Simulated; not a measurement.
## Bands, cutoff and cost in G0W0 for PtSe2 (1T monolayer)

Aim: see how the G0W0 gap of PtSe2 (1T monolayer) on PBEsol moves with empty bands and screening cutoff, and what each rung costs.

Method: G0W0 on PBEsol, plane waves, PAW; PAW set soft_1.

## Step 1: The starting structure

The cell holds 3 atoms: 1 Pt and 2 Se. Cell: a = 3.669 Å, b = 3.669 Å, c = 28.400 Å, α = 90.0°, β = 90.0°, γ = 120.0°. Vacuum lies along c.

The structure was relaxed with PBEsol-D3(BJ). The runs that relaxed it are not among those shown. Spin-orbit coupling is left out unless a step names it. The Coulomb interaction is cut off across the vacuum.

## Step 2: 197 empty bands, screening to 41 eV

Now the one-shot GW correction: screening in the RPA, then the self-energy of the levels asked for. This step takes PAW set soft_1 files.

input.yaml

```yaml
crystal:
  lattice:
    - [3.66878691, 0.0, 0.0]
    - [-1.834393455, 3.1772626651, 0.0]
    - [0.0, 0.0, 28.4]
  atoms:
    - { symbol: Pt, position: [0.0, 0.0, 0.5] }
    - { symbol: Se, position: [0.3333333333, 0.6666666667, 0.5461077756] }
    - { symbol: Se, position: [0.6666666667, 0.3333333333, 0.4538922244] }
  periodic: [true, true, false]
kpoints:
  mp_grid: { grid: [6, 6, 1] }
hamiltonian:
  xc: pbesol
  pseudopotentials: { kind: paw, paw: { folder: soft_1 }, xc_functional: pbe }
scf:
  occupations: { method: fixed }
gw:
  n_empty_bands: 197
  ecut_chi: 41
  qp_bands: [v2, c2]
  qp_kpoints: band_edges
  screening: { model: contour_deformation }
```

Command:

```bash
$ dft run input.yaml --threads 4 --pin off --max-ram 17510MiB --backend cpu --events-out ev --progress --plain --runs-dir out
```

Numbers of over 12 decimals in the logs are rounded to 6 here.

Log:

```text
Engine: dft, aarch64-unknown-linux-gnu
Pseudopotentials: kind: paw
Pseudopotential: Pt, paw, valence charge 18, recommended cutoff 420 eV (normal), soft_1/Pt.paw
Pseudopotential: Se, paw, valence charge 16, recommended cutoff 420 eV (normal), soft_1/Se.paw
Functional definition: PBEsol
  exchange = pbesol_x
  correlation = pbesol_c
Crystal: 3 atoms, lattice volume = 331.050 Å³
Basis set: ecut = 420 eV, 6419 PW (Γ)
Bands: 30, of which v1, the nominal top of the filled ones, is band 25 counted from 1 (24 counted from 0)
Symmetry: 12 space group operations
Space group: P-3m1 (ITA 164), of the structure as read, at distance tolerance 6.9e-5 Å
k-points: 7 of 36
Non-local potential: Pt, projectors of the file, l = 0: 3, l = 1: 2, l = 2: 2, l = 3: 1
Non-local potential: Se, projectors of the file, l = 0: 2, l = 1: 2, l = 2: 3, l = 3: 1
PAW form: soft (Blöchl's): semilocal exchange-correlation on the pseudo side does not see the compensation charge
PAW frozen core: Pt, regenerated for the run's functional, and the local potential with it (the file was generated under x = pbe(κ = 0.804, μ = 0.219515), c = pbe(β = 0.066725))
PAW frozen core: Se, regenerated for the run's functional, and the local potential with it (the file was generated under x = pbe(κ = 0.804, μ = 0.219515), c = pbe(β = 0.066725))
PAW one-centre angular grid: Pt, 590 points (default); XC on 64 Gauss nodes
PAW one-centre angular grid: Se, 590 points (default); XC on 64 Gauss nodes
Initial density: superposition of atomic densities (neutral atoms: chi_scale 0, normalization atom)
Initial wavefunctions: pseudopotential atomic-orbital guess
Functional: x = pbesol(κ = 0.804, μ = 0.123457), c = pbesol(β = 0.046)
SCF iter   1: F=—  HF=-23235.807863 eV  |F-HF|=—  |Δ(HF+E_count)|=         —  Δρ=3.53e-2  dr2=4.43e0  ethr=3.10e-3  ⟨swp⟩=6.4  Hψ=890  notcnv=0  defer=20
preconditioner: auto → Resta (q_TF=auto, 1.991 Å⁻¹)  ε∞=2.0  [insulator: Δε(μ)=1.882 eV  Ē_g=9.561 eV  n_scr=34 (ndim 8)  ℏωp=9.6 eV  f_vac=0.777  ε∞_Penn≈2.0  vacuum switching on, ρ_ref=6.6e-3 e/Å³]
SCF iter   2: F=—  HF=-23235.488230 eV  |F-HF|=—  |Δ(HF+E_count)|=   3.20e-1  Δρ=2.08e-2  dr2=2.92e0  ethr=3.10e-3  ⟨swp⟩=4.4  Hψ=604  notcnv=0  defer=21
SCF iter   3: F=—  HF=-23234.940074 eV  |F-HF|=—  |Δ(HF+E_count)|=   5.48e-1  Δρ=8.34e-3  dr2=9.17e-2  ethr=3.10e-3  ⟨swp⟩=3.0  Hψ=417  notcnv=0  defer=21
SCF iter   4: F=—  HF=-23234.915487 eV  |F-HF|=—  |Δ(HF+E_count)|=   2.46e-2  Δρ=6.88e-4  dr2=7.37e-4  ethr=1.83e-4  ⟨swp⟩=3.1  Hψ=421  notcnv=0  defer=21
SCF iter   5: F=—  HF=-23234.915517 eV  |F-HF|=—  |Δ(HF+E_count)|=   3.06e-5  Δρ=2.23e-4  dr2=1.30e-4  ethr=1.47e-6  ⟨swp⟩=3.9  Hψ=494  notcnv=0  defer=21
SCF iter   6: F=—  HF=-23234.915585 eV  |F-HF|=—  |Δ(HF+E_count)|=   6.81e-5  Δρ=8.22e-5  dr2=2.25e-5  ethr=2.60e-7  ⟨swp⟩=3.0  Hψ=433  notcnv=0  defer=21
SCF iter   7: F=—  HF=-23234.915585 eV  |F-HF|=—  |Δ(HF+E_count)|=   6.69e-7  Δρ=1.49e-5  dr2=9.11e-7  ethr=4.50e-8  ⟨swp⟩=3.4  Hψ=445  notcnv=0  defer=21
SCF iter   8: F=-23234.915585 eV  HF=-23234.915585 eV  |F-HF|=1.13e-8  |Δ(HF+E_count)|=   1.35e-7  Δρ=3.80e-6  dr2=4.71e-8  ethr=2.00e-10  ⟨swp⟩=20.1  Hψ=1288  notcnv=0
SCF 1 converged in 8 iterations: F = -23234.915585 eV  dr2 = 4.71e-8
  greatest PAW one-centre occupation: 1.000 electrons in one spin orbital (limit 2), on the Pt atom at site 0 (counted from 0), in its partial waves of l = 0
NSCF: frozen V_eff on 7 k-points
G₀W₀ screening: q 1/7
[... further progress lines ...]
SCF converged after 8 iterations
Free energy (F): -23234.915585 eV
Harris-Foulkes:  -23234.915585 eV  (|F-HF|=1.13e-8)
Internal energy: -23234.915585 eV  (E = F + TS)
E sigma→0 (E₀):  -23234.915585 eV
Fermi energy:    -5.677272 eV
--- Per-component energies (eV) ---
  E_band       = -1853.420984
  E_kinetic    = 818.125892
  E_local      = -119163.361621  (includes V_loc(G=0)·N_el)
  E_nonlocal   = -497.868722
  E_hartree    = 59070.518696
  E_xc         = -399.999219
  E_vxc        = -451.324123  (∫ρ·V_xc dr)
  E_paw        = -13519.144036  (= ΣΔE_a)
  E_vpaw       = -700.042788  (= ΣTr[D̂ρ^β])
  E_aug_tail   = 0.000413  (compensation charges beyond the density's cutoff)
  E_ewald      = 50454.509076
  E_core_change = 2.303935  (= ΣΔE_core)
  E_smearing   = -0.000000  (= −TS)
  E_closure    = 0.000000  (closes the sum)
  Σ components = -23234.915585   (vs F -23234.915585, Δ=0.00e0)
--- Band table (eV; the first three rows and the last of 7) ---
  k-point 0: bands = [... 21 lower, -7.0107, -6.4025, -5.6773, -5.6773, -2.5926, -2.5926, -1.0581 (-1.0584°), -0.4748, ... 1 higher]
  k-point 1: bands = [... 21 lower, -7.7361, -5.9847, -5.8872, -5.7453, -4.0239, -2.9453, -0.2499 (-0.2516°), 0.0275, ... 1 higher]
  k-point 2: bands = [... 21 lower, -8.1002, -7.1486, -6.5533, -6.3223, -3.8335, -2.9976, -0.7160, 0.8981, ... 1 higher]
  k-point 6: bands = [... 21 lower, -8.3432, -8.1179, -6.6961, -6.6961, -3.8789, -3.8789, 0.4649, 2.4951, ... 1 higher]
  ° read free of the cell's end (the report's vacuum.weakly_bound_levels)
--- G₀W₀: contour deformation, 7 samples at zero and on the imaginary axis and 1 off it, 36 q-points, 197 empty bands' worth ---
  eigenvalues of the whole cell's RPA ε∞ on this k-mesh (on a slab, of 1 + 4πα/V) = 1.1651, 4.4005, 4.4005; static W/v taken at q = 0 is 0.446779
  bands read: the sum over 222 bands ends inside a degenerate multiplet in 1 slot, whose members it reads at an even weight; the widest, k=0: bands 222 to 223 (counted from 1) at 1/2 each
  gw.qp_kpoints: band_edges: 6 of 7 stored k-points solved, in 1 pass; an edge of the gap read off the rows below is read off those points alone
    valence top: of the k-points left out ik 3 came nearest to being solved in a further pass, in band 25 (counted from 1, as in the quasiparticle table): it holds the edge there only if its correction is more favourable than any solved in that band by at least 1.550 eV; those differ by 0.130 eV
    conduction bottom: of the k-points left out ik 3 came nearest to being solved in a further pass, in band 26 (counted from 1, as in the quasiparticle table): it holds the edge there only if its correction is more favourable than any solved in that band by at least 0.835 eV; those differ by 0.070 eV
    ik  band        ε_KS         Σx   Σc(E_QP)       V_xc       Z   E_QP_lin       E_QP  E_QP is
     0    24     -5.6773   -17.7962     1.5441   -16.3126  0.7200    -5.6169    -5.6168  root
     0    25     -5.6773   -17.7962     1.5441   -16.3126  0.7200    -5.6169    -5.6168  root
     0    26     -2.5926   -16.9641    -2.8292   -20.6696  0.6757    -1.6744    -1.7164  root
     0    27     -2.5926   -16.9641    -2.8292   -20.6696  0.6757    -1.6744    -1.7164  root
     1    24     -5.8872   -21.1630     2.4564   -18.6745  0.7138    -5.9194    -5.9193  root
     1    25     -5.7453   -19.5893     1.9478   -17.6876  0.7199    -5.6992    -5.6991  root
     1    26     -4.0239   -16.0153    -2.3294   -19.1713  0.7277    -3.1656    -3.1973  root
     1    27     -2.9453   -16.3001    -2.8394   -20.0236  0.6962    -2.0101    -2.0613  root
     2    24     -6.5533   -21.3911     2.6285   -18.7582  0.7076    -6.5577    -6.5577  root
     2    25     -6.3223   -20.7872     2.6226   -18.0950  0.7020    -6.3921    -6.3919  root
     2    26     -3.8335   -16.2364    -2.4607   -19.5242  0.7204    -2.9721    -3.0063  root
     2    27     -2.9976   -16.2613    -2.9238   -20.0673  0.6950    -2.0606    -2.1154  root
     4    24     -6.4152   -23.8517     3.2157   -20.5965  0.7022    -6.4547    -6.4546  root
     4    25     -5.7674   -19.6049     2.1431   -17.4278  0.7148    -5.8014    -5.8014  root
     4    26     -3.9451   -15.0538    -2.5662   -18.4260  0.7233    -3.1075    -3.1390  root
     4    27     -3.7749   -16.0790    -2.6140   -19.5610  0.7200    -2.8676    -2.9070  root
     5    24     -7.1627   -21.7163     3.1414   -18.5033  0.6797    -7.2347    -7.2343  root
     5    25     -6.3567   -22.5663     2.9022   -19.6279  0.7050    -6.3930    -6.3929  root
     5    26     -3.8985   -15.6091    -2.5453   -18.9663  0.7202    -3.0540    -3.0867  root
     5    27     -3.3105   -16.5599    -2.9838   -20.4317  0.7034    -2.3656    -2.4225  root
     6    24     -6.6961   -25.2402     3.6108   -21.5879  0.6956    -6.7376    -6.7375  root
     6    25     -6.6961   -25.2402     3.6108   -21.5879  0.6956    -6.7376    -6.7375  root
     6    26     -3.8789   -15.7357    -2.7227   -19.3017  0.7174    -2.9989    -3.0356  root
     6    27     -3.8789   -15.7357    -2.7227   -19.3017  0.7174    -2.9989    -3.0356  root
```

Wall time 45 s (4 threads of Arm Neoverse V1, shared host); peak memory 1.3 GiB; 2.9 min of CPU time.

In the SCF lines HF is the Harris–Foulkes energy and dr2 the Hartree energy of the density residual, in eV; the loop may stop once dr2 is under the threshold and the program's other checks hold. Hψ counts applications of the Hamiltonian.

Numbers from this step:

| Property | Result |
| --- | --- |
| bands summed | 222 |
| plane waves in the screening matrix | 167 |
| q-points in the mesh | 36 |
| G0W0 gap on the mesh | 2.419 eV |
| k of the valence top | 0, 0, 0 |
| k of the conduction bottom | 0, 0.1667, 0 |
| starting gap on the mesh | 1.653 eV |
| Z at the valence top | 0.7200 |
| Z at the conduction bottom | 0.7277 |
| least direct G0W0 gap on the computed points | 2.502 eV |

The gap on the mesh goes from 1.65 eV to 2.42 eV, a correction of +0.77 eV. Between the two edge states, bare exchange in place of the xc potential would open the gap by 4.64 eV, and correlation takes back 3.87 eV.

## Step 3: 488 empty bands, screening to 75 eV

Another rung: the empty bands reach about as high as the screening cutoff, so the two stay in balance.

input.yaml: that of step 2 with these lines changed.

```diff
@@ -17,5 +17,6 @@
   occupations: { method: fixed }
+  convergence: { dr2_threshold: 1.0e-10 }
 gw:
-  n_empty_bands: 197
-  ecut_chi: 41
+  n_empty_bands: 488
+  ecut_chi: 75.0
   qp_bands: [v2, c2]
```

Log:

```text
[...]
Crystal: 3 atoms, lattice volume = 331.050 Å³
Basis set: ecut = 420 eV, 6419 PW (Γ)
Bands: 30, of which v1, the nominal top of the filled ones, is band 25 counted from 1 (24 counted from 0)
[... 1 set-up line left out ...]
[...]
k-points: 7 of 36
[...]
SCF iter   1: F=—  HF=-23235.807863 eV  |F-HF|=—  |Δ(HF+E_count)|=         —  Δρ=3.53e-2  dr2=4.43e0  ethr=3.10e-3  ⟨swp⟩=6.4  Hψ=890  notcnv=0  defer=20
[...]
SCF iter  11: F=-23234.915585 eV  HF=-23234.915585 eV  |F-HF|=5.09e-11  |Δ(HF+E_count)|=  2.11e-10  Δρ=8.29e-8  dr2=2.95e-11  ethr=1.00e-12  ⟨swp⟩=19.7  Hψ=1253  notcnv=0
SCF 1 converged in 11 iterations: F = -23234.915585 eV  dr2 = 2.95e-11
[...]
NSCF: frozen V_eff on 7 k-points
G₀W₀ screening: q 1/7
[... further progress lines ...]
SCF converged after 11 iterations
Free energy (F): -23234.915585 eV
[...]
Internal energy: -23234.915585 eV  (E = F + TS)
E sigma→0 (E₀):  -23234.915585 eV
Fermi energy:    -5.677396 eV
[...]
--- Band table (eV; the first three rows and the last of 7) ---
  k-point 0: bands = [... 21 lower, -7.0107, -6.4026, -5.6774, -5.6774, -2.5927, -2.5927, -1.0581 (-1.0583°), -0.4748, ... 1 higher]
  k-point 1: bands = [... 21 lower, -7.7361, -5.9848, -5.8873, -5.7454, -4.0239, -2.9454, -0.2499 (-0.2515°), 0.0275, ... 1 higher]
  k-point 2: bands = [... 21 lower, -8.1002, -7.1486, -6.5534, -6.3223, -3.8335, -2.9977, -0.7160, 0.8981, ... 1 higher]
  k-point 6: bands = [... 21 lower, -8.3432, -8.1180, -6.6962, -6.6962, -3.8790, -3.8790, 0.4649, 2.4952, ... 1 higher]
  ° read free of the cell's end (the report's vacuum.weakly_bound_levels)
[...]
0    24     -5.6774   -17.7963     1.2157   -16.3126  0.7154    -5.9481    -5.9454  root
     0    25     -5.6774   -17.7963     1.2157   -16.3126  0.7154    -5.9481    -5.9454  root
     0    26     -2.5927   -16.9642    -3.0990   -20.6697  0.6722    -1.9708    -1.9863  root
     0    27     -2.5927   -16.9642    -3.0990   -20.6697  0.6722    -1.9708    -1.9863  root
     1    24     -5.8873   -21.1639     2.1807   -18.6753  0.7094    -6.1991    -6.1952  root
     1    25     -5.7454   -19.5894     1.6303   -17.6877  0.7155    -6.0196    -6.0168  root
     1    26     -4.0239   -16.0154    -2.5726   -19.1714  0.7238    -3.4268    -3.4405  root
     1    27     -2.9454   -16.3002    -3.1177   -20.0237  0.6916    -2.3092    -2.3396  root
[...]
6    24     -6.6962   -25.2403     3.3601   -21.5880  0.6915    -6.9927    -6.9883  root
     6    25     -6.6962   -25.2403     3.3601   -21.5880  0.6915    -6.9927    -6.9883  root
     6    26     -3.8790   -15.7359    -2.9691   -19.3019  0.7132    -3.2661    -3.2821  root
     6    27     -3.8790   -15.7359    -2.9691   -19.3019  0.7132    -3.2661    -3.2821  root
```

The job ended after 3.5 min (4 threads; peak memory 3.1 GiB; 14 min of CPU time).

This step gave:

```yaml
bands_summed: 513
plane_waves_in_the_screening_matrix: 515
q_points_in_the_mesh: 36
g0w0_gap_on_the_mesh: 2.505 eV
k_of_the_valence_top: 0, 0, 0
k_of_the_conduction_bottom: 0, 0.1667, 0
starting_gap_on_the_mesh: 1.653 eV
z_at_the_valence_top: 0.7154
z_at_the_conduction_bottom: 0.7238
least_direct_g0w0_gap_on_the_computed_points: 2.576 eV
```

Against the run with 6×6×1 mesh, 197 empty bands, screening to 41 eV, PAW set soft_1 files, the gap moves by +0.09 eV.

## Step 4: The runs together

Times are wall times on 4 threads of Arm Neoverse V1, shared host, good to a factor of about two.

```tsv
mesh	files	frequency	bands summed	cutoff (eV)	start (eV)	G0W0 (eV)	time	host memory (GiB)
6×6×1	PAW set soft_1	contour deformation	222	41	1.653	2.419	45 s	1.3
6×6×1	PAW set soft_1	contour deformation	513	75	1.653	2.505	3.5 min	3.1
```

The parts of the quasiparticle energy at the two band edges (eV; QP = start + Σx + Σc − Vxc):

```tsv
run	edge	start	Σx	Σc	Vxc	Z	QP
222 bands	valence top	-5.68	-17.80	1.54	-16.31	0.72	-5.62
222 bands	conduction bottom	-4.02	-16.02	-2.33	-19.17	0.73	-3.20
513 bands	valence top	-5.68	-17.80	1.22	-16.31	0.72	-5.95
513 bands	conduction bottom	-4.02	-16.02	-2.57	-19.17	0.72	-3.44
```

## Step 5: Results

| Item | Value |
| --- | --- |
| 222 bands, 41 eV | 2.419 eV |
| 513 bands, 75 eV | 2.505 eV |
| estimated limit in bands and cutoff | 2.57 eV |
| mesh and start | 6×6×1, PBEsol |

A line in one over the bands through the two rungs gives 2.57 eV, +0.07 eV from the top rung; with two points alone it is an unchecked estimate. The rungs stand 0.15 eV (222 bands) and 0.07 eV (513 bands) from it. From 222 to 513 bands the gap moves by +0.09 eV while the time grows 4.6-fold. Σc changes by −0.33 eV at the valence top and −0.24 eV at the conduction bottom, so the levels themselves move more than the gap between them. The 6×6×1 mesh misses a band edge: over a band path and the mesh of a run apart the PBEsol gap is 1.39 eV, so the G0W0 gap over the zone may lie about 0.26 eV below its value on the mesh. The mesh in the plane is coarse for a sheet; gap and any exciton binding can still move on denser ones. The runs have no spin polarisation. For a closed low-spin shell that is the natural state; where a d or f shell is open it is a constraint, and the gap is then not the crystal's own. With d states at the gap, one-shot GW leans hard on its start. The many-body steps are scalar-relativistic: spin-orbit coupling is not in them.

[Paths, hosts, dates, memory and timing lines, banners, echoed tables and standing remarks are left out of the program output.]

[Logs are printed without paths, hosts, clocks, repeated set-up lines and the standing remarks that a program may print on its own settings, such as how far it seeks lower states.]

[Runs of the session that timed out or met a known fault of the program may be left out.]

[Cells called generated may have been cut or substituted from an entry of the Crystallography Open Database or the Materials Project.]

[Hosts, paths, dates, database ids (printed as entryN), source tags and the programs' standing remarks are cut or masked in the printed files.]
